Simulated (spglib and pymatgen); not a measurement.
Simulated powder pattern, Co Kα, λ = 1.79026 Å (kinematic, ideal powder, no thermal factors, no anomalous dispersion; the 14 strongest lines at most, above 1 %, up to 2θ = 90°):

```csv
2θ (°),I/Imax (%)
20.55,13
22.16,59
30.40,21
30.47,40
38.99,30
41.81,40
44.32,54
44.47,100
47.81,15
58.49,18
70.40,17
78.20,19
85.36,20
87.40,15
```

Q: To which candidate does the pattern belong?
(A) LiMg, Pmma (No. 51), a = 5.0257 Å, b = 3.0524 Å, c = 5.3805 Å, α = β = γ = 90.00°
(B) LiMg, C2/m (No. 12), a = 11.3941 Å, b = 3.0882 Å, c = 5.3552 Å, α = γ = 90.00°, β = 117.18°
(C) LiMg, Amm2 (No. 38), a = 5.0177 Å, b = 9.2786 Å, c = 5.3866 Å, α = β = γ = 90.00°
(D) LiMg, C2 (No. 5), a = 9.1998 Å, b = 5.4140 Å, c = 5.8324 Å, α = γ = 90.00°, β = 120.56°

A: C, LiMg, Amm2 (No. 38), a = 5.0177 Å, b = 9.2786 Å, c = 5.3866 Å, α = β = γ = 90.00°

Other candidates: LiMg, DFT-relaxed, Materials Project mp-1094568; LiMg, DFT-relaxed, Materials Project mp-1094675; LiMg, DFT-relaxed, Materials Project mp-1094589.

Coordinates from mp-1094594 of the Materials Project (computed, not measured). Worked out with spglib and pymatgen to 0.01 Å.
